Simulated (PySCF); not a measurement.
Gas-phase reaction: Si2O2 + 3 C → Si2C + 2 CO

Energies from PySCF, thermal terms from the rigid-rotor harmonic-oscillator model, ideal gas at 1 bar. † marks an energy on the PBE0/def2-TZVP geometry and frequencies. CCSD(T) freezes the core. Open shells (unrestricted): C (multiplicity 3); the rest are closed-shell singlets. Spin-orbit splitting is ignored; it lowers the true energy and changes the entropy of C. Si2O2: computed as isolated molecules; such fragments, hydroxides, amides, oligomers or adducts are transient or little studied in the gas. CCSD(T) isn't extrapolated to the basis-set limit.

PBE0/def2-SVP† gives ΔH°(298 K) = -1476 kJ.

What do BLYP/def2-TZVP†, ωB97M-V/def2-TZVP†, CCSD(T)/def2-TZVPP† give?

BLYP/def2-TZVP†: -1435 kJ; ωB97M-V/def2-TZVP†: -1391 kJ; CCSD(T)/def2-TZVPP†: -1356 kJ. For scale, ΔH°(298 K) is -1476 kJ at this level, -1391 kJ at ωB97M-V/def2-TZVP†, and runs from -1613 to -914 kJ over the 20 levels computed.
